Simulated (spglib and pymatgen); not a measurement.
Consider the following.

```cif
data_CoSc
_chemical_formula_sum 'Sc1 Co1'
_space_group_name_H-M_alt 'P 1'
_space_group_IT_number 1
_cell_length_a 3.14226
_cell_length_b 3.14226
_cell_length_c 3.14226
_cell_angle_alpha 90.000
_cell_angle_beta 90.000
_cell_angle_gamma 90.000
loop_
_space_group_symop_operation_xyz
  'x, y, z'
loop_
_atom_site_label
_atom_site_type_symbol
_atom_site_fract_x
_atom_site_fract_y
_atom_site_fract_z
_atom_site_occupancy
Sc1 Sc 0.50000 0.50000 0.50000 1
Co1 Co 0.00000 0.00000 0.00000 1
```

**Question.** What is the symmetry of this crystal? Give space group, standard cell and sites.

**Answer.** Cubic, point group m-3m, Pearson symbol cP2, CsCl type structure; the primitive cell holds 2 atoms. Sites, in one of the equivalent choices of origin:

Space group Pm-3m (No. 221); a = b = c = 3.1423 Å, α = β = γ = 90.00°

| atom | site | symmetry | x | y | z |
|---|---|---|---|---|---|
| Sc | 1b | m-3m | 0.5000 | 0.5000 | 0.5000 |
| Co | 1a | m-3m | 0.0000 | 0.0000 | 0.0000 |

The structure is the DFT-relaxed one (GGA, GGA+U or r2SCAN) of Materials Project entry mp-2212. Worked out with spglib and pymatgen to 0.01 Å.
